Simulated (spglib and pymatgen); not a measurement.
Simulated powder pattern, Cu Kα, λ = 1.54184 Å (kinematic, ideal powder, no thermal factors, no anomalous dispersion; the 14 strongest lines at most, above 1 %, up to 2θ = 90°):

```json
[
 {"2θ (°)": "11.44", "I/Imax (%)": "22"},
 {"2θ (°)": "22.88", "I/Imax (%)": "22"},
 {"2θ (°)": "23.00", "I/Imax (%)": "92"},
 {"2θ (°)": "25.33", "I/Imax (%)": "28"},
 {"2θ (°)": "28.36", "I/Imax (%)": "32"},
 {"2θ (°)": "30.95", "I/Imax (%)": "100"},
 {"2θ (°)": "32.32", "I/Imax (%)": "57"},
 {"2θ (°)": "32.41", "I/Imax (%)": "24"},
 {"2θ (°)": "36.15", "I/Imax (%)": "25"},
 {"2θ (°)": "44.27", "I/Imax (%)": "26"},
 {"2θ (°)": "45.97", "I/Imax (%)": "32"},
 {"2θ (°)": "46.10", "I/Imax (%)": "22"},
 {"2θ (°)": "46.38", "I/Imax (%)": "46"},
 {"2θ (°)": "52.01", "I/Imax (%)": "20"}
]
```

**Question.** Pick the candidate that matches the pattern.
(A) MnSbS2Cl, Pnma (No. 62), a = 9.5720 Å, b = 3.8215 Å, c = 12.3671 Å, α = β = γ = 90.00°
(B) NaCdSbS3, C2/c (No. 15), a = 8.2363 Å, b = 8.3193 Å, c = 17.2783 Å, α = γ = 90.00°, β = 103.11°
(C) CdSbS2Cl, Pnma (No. 62), a = 9.7426 Å, b = 3.9483 Å, c = 12.7139 Å, α = β = γ = 90.00°

**Answer.** C, CdSbS2Cl, Pnma (No. 62), a = 9.7426 Å, b = 3.9483 Å, c = 12.7139 Å, α = β = γ = 90.00°

Other candidates: MnSbS2Cl, DFT-relaxed, Materials Project mp-555844; NaCdSbS3, DFT-relaxed, Materials Project mp-1191034.

Coordinates from mp-557049 of the Materials Project (computed, not measured). By spglib and pymatgen, symprec 0.01 Å.
